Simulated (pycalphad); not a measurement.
# Effect of Zr content in Al-Zr

All values are pycalphad results on the COST 507 light-alloy database (1999) (1 atm), not direct measurements. These are 1990s assessments: newer ones move some temperatures and phases. Phase fractions are per mole of atoms.

Problem. One of these alloys has its liquidus at 1322 °C, its solidus at 661 °C, and holds fcc 0.82, AL3ZR 0.18 at 277 °C. Which?
(A) Al-13.47Zr (wt.%)
(B) Al-3.624Zr (wt.%)
(C) Al-10.34Zr (wt.%)
(D) Al-7.068Zr (wt.%)
(E) Al-1.836Zr (wt.%)

Solution. A, Al-13.47Zr (wt.%). The others: Al-1.836Zr (wt.%), liquidus 973, solidus 661; Al-3.624Zr (wt.%), liquidus 1076, solidus 661; Al-7.068Zr (wt.%), liquidus 1192, solidus 661; Al-10.34Zr (wt.%), liquidus 1267, solidus 661

Database names, with the compositions (at.%) that they take in these runs: AL3ZR: Al 75 Zr 25.
